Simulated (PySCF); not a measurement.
PySCF input:

```python
from pyscf import gto, scf, dft

mol = gto.M(
    atom='''
    Si   -1.09170908   -0.42147452    0.05912026
    Si    1.09170908    0.42147452   -0.05912026
    H    -1.80417259    0.13430899   -1.16431801
    H    -1.78305292    0.40210078    1.13479131
    H     1.78305292   -0.40210078   -1.13479131
    H     1.80417259   -0.13430899    1.16431801
    ''',
    basis='def2-tzvpd',
    charge=-1,
    spin=1,
    verbose=4,
)

mf = dft.UKS(mol, xc='m062x').density_fit(auxbasis='def2-universal-jkfit')
mf.grids.level = 4
mf.conv_tol = 1e-9
mf.max_cycle = 100
mf.max_memory = 1500
mf.kernel()
if not mf.converged:
    mf = mf.newton()
    mf.kernel(mf.make_rdm1())
for _ in range(2):
    mo, _, stable, _ = mf.stability(return_status=True)
    if stable:
        break
    mf.kernel(mf.make_rdm1(mo, mf.mo_occ))
mf.analyze()
```

Problem. Predict the final energy.

Solution. -581.31850 Eh (M06-2X/def2-TZVPD).
